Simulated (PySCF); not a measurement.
Gas-phase reaction: (CH₃)₃N + 3 C = NH₃ + C₆H₆

Computed with PySCF and rigid-rotor harmonic-oscillator thermochemistry at 1 bar. † marks an energy on the PBE0/def2-TZVP geometry and frequencies; other levels use their own. MP2 and CCSD(T) freeze the core. Open shells (unrestricted): C (multiplicity 3, electronic degeneracy 9); the rest are closed-shell singlets. Spin-orbit splitting is ignored; it lowers the true energy and changes the entropy of C. B3LYP is the form with VWN-RPA correlation. MP2 isn't extrapolated to the basis-set limit; its ΔH°(298 K) is -2092.8 kJ in def2-SVP and -2134.1 kJ in def2-TZVPP. CCSD(T) isn't extrapolated to the basis-set limit. The harmonic model lacks anharmonicity and excited electronic states, which grow with temperature; levels with a mode under 35 cm⁻¹ are left out. Internal rotation in (CH₃)₃N is treated as a harmonic vibration of one conformer, which makes the entropy rough.

ΔH° and ΔS° at 298 K: B3LYP/def2-TZVP† -2074 kJ, -302 J/K; CCSD(T)/def2-SVP† -1990 kJ, -302 J/K; MP2/def2-SVP† -2093 kJ, -302 J/K; PBE/def2-TZVP† -2198 kJ, -302 J/K; PBE0/def2-TZVP -2133 kJ, -302 J/K.

Q: With the heat capacities included, give log10 K (1 bar) at 1000, 1400, 1600, 1800, 2000 K from B3LYP/def2-TZVP†, CCSD(T)/def2-SVP†, MP2/def2-SVP†, PBE/def2-TZVP†, PBE0/def2-TZVP.

A: 
```
T (K)  B3LYP/def2-TZVP†  CCSD(T)/def2-SVP†  MP2/def2-SVP†  PBE/def2-TZVP†  PBE0/def2-TZVP
-----  ----------------  -----------------  -------------  --------------  --------------
1000               92.0               87.6           93.0            98.5            95.1
1400               60.8               57.7           61.5            65.4            63.0
1600               51.1               48.3           51.7            55.1            53.0
1800               43.5               41.0           44.0            47.1            45.2
2000               37.4               35.2           37.9            40.6            38.9
```
